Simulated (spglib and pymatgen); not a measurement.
**LaNi3 in R-3m**

Space group R-3m, hexagonal axes (No. 166); a = b = 5.003 Å, c = 24.869 Å, α = β = 90.00°, γ = 120.00°

| atom | site | symmetry | x | y | z |
|---|---|---|---|---|---|
| La | 6c | 3m | 0.0000 | 0.0000 | 0.1379 |
| La | 3a | -3m | 0.0000 | 0.0000 | 0.0000 |
| Ni | 18h | .m | 0.0022 | 0.5011 | 0.0804 |
| Ni | 3b | -3m | 0.0000 | 0.0000 | 0.5000 |
| Ni | 6c | 3m | 0.0000 | 0.0000 | 0.3321 |

Task: Expand the sites to the full conventional cell.

Result: 36 atoms, in fractional coordinates:

```json
[
 {"atom": "La", "x": "0.0000", "y": "0.0000", "z": "0.1379"},
 {"atom": "La", "x": "0.0000", "y": "0.0000", "z": "0.8621"},
 {"atom": "La", "x": "0.3333", "y": "0.6667", "z": "0.5288"},
 {"atom": "La", "x": "0.3333", "y": "0.6667", "z": "0.8046"},
 {"atom": "La", "x": "0.6667", "y": "0.3333", "z": "0.1954"},
 {"atom": "La", "x": "0.6667", "y": "0.3333", "z": "0.4712"},
 {"atom": "La", "x": "0.0000", "y": "0.0000", "z": "0.0000"},
 {"atom": "La", "x": "0.3333", "y": "0.6667", "z": "0.6667"},
 {"atom": "La", "x": "0.6667", "y": "0.3333", "z": "0.3333"},
 {"atom": "Ni", "x": "0.0022", "y": "0.5011", "z": "0.0804"},
 {"atom": "Ni", "x": "0.1656", "y": "0.3311", "z": "0.4137"},
 {"atom": "Ni", "x": "0.1656", "y": "0.8344", "z": "0.4137"},
 {"atom": "Ni", "x": "0.1678", "y": "0.3355", "z": "0.2529"},
 {"atom": "Ni", "x": "0.1678", "y": "0.8322", "z": "0.2529"},
 {"atom": "Ni", "x": "0.3311", "y": "0.1656", "z": "0.5863"},
 {"atom": "Ni", "x": "0.3355", "y": "0.1678", "z": "0.7471"},
 {"atom": "Ni", "x": "0.4989", "y": "0.5011", "z": "0.0804"},
 {"atom": "Ni", "x": "0.4989", "y": "0.9978", "z": "0.0804"},
 {"atom": "Ni", "x": "0.5011", "y": "0.0022", "z": "0.9196"},
 {"atom": "Ni", "x": "0.5011", "y": "0.4989", "z": "0.9196"},
 {"atom": "Ni", "x": "0.6645", "y": "0.8322", "z": "0.2529"},
 {"atom": "Ni", "x": "0.6689", "y": "0.8344", "z": "0.4137"},
 {"atom": "Ni", "x": "0.8322", "y": "0.1678", "z": "0.7471"},
 {"atom": "Ni", "x": "0.8322", "y": "0.6645", "z": "0.7471"},
 {"atom": "Ni", "x": "0.8344", "y": "0.1656", "z": "0.5863"},
 {"atom": "Ni", "x": "0.8344", "y": "0.6689", "z": "0.5863"},
 {"atom": "Ni", "x": "0.9978", "y": "0.4989", "z": "0.9196"},
 {"atom": "Ni", "x": "0.0000", "y": "0.0000", "z": "0.5000"},
 {"atom": "Ni", "x": "0.3333", "y": "0.6667", "z": "0.1667"},
 {"atom": "Ni", "x": "0.6667", "y": "0.3333", "z": "0.8333"},
 {"atom": "Ni", "x": "0.0000", "y": "0.0000", "z": "0.3321"},
 {"atom": "Ni", "x": "0.0000", "y": "0.0000", "z": "0.6679"},
 {"atom": "Ni", "x": "0.3333", "y": "0.6667", "z": "0.3346"},
 {"atom": "Ni", "x": "0.3333", "y": "0.6667", "z": "0.9988"},
 {"atom": "Ni", "x": "0.6667", "y": "0.3333", "z": "0.0012"},
 {"atom": "Ni", "x": "0.6667", "y": "0.3333", "z": "0.6654"}
]
```

The structure is the DFT-relaxed one (GGA, GGA+U or r2SCAN) of Materials Project entry mp-2764. (spglib and pymatgen; tolerance 0.01 Å.)
